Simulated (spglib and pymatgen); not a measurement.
Space group P4₂/mnm (No. 136); a = b = 5.4130 Å, c = 3.3078 Å, α = β = γ = 90.00°

| atom | site | symmetry | x | y | z |
|---|---|---|---|---|---|
| Zr | 4f | m.2m | 0.2961 | 0.2961 | 0.0000 |
| N | 2a | m.mm | 0.0000 | 0.0000 | 0.0000 |

Task: List all atoms of the conventional cell.

Result: 6 atoms, in fractional coordinates:

| atom | x | y | z |
|---|---|---|---|
| Zr | 0.2039 | 0.7961 | 0.5000 |
| Zr | 0.2961 | 0.2961 | 0.0000 |
| Zr | 0.7039 | 0.7039 | 0.0000 |
| Zr | 0.7961 | 0.2039 | 0.5000 |
| N | 0.0000 | 0.0000 | 0.0000 |
| N | 0.5000 | 0.5000 | 0.5000 |

Coordinates from mp-1014265 of the Materials Project (computed, not measured). Analysis: spglib and pymatgen, 0.01 Å.
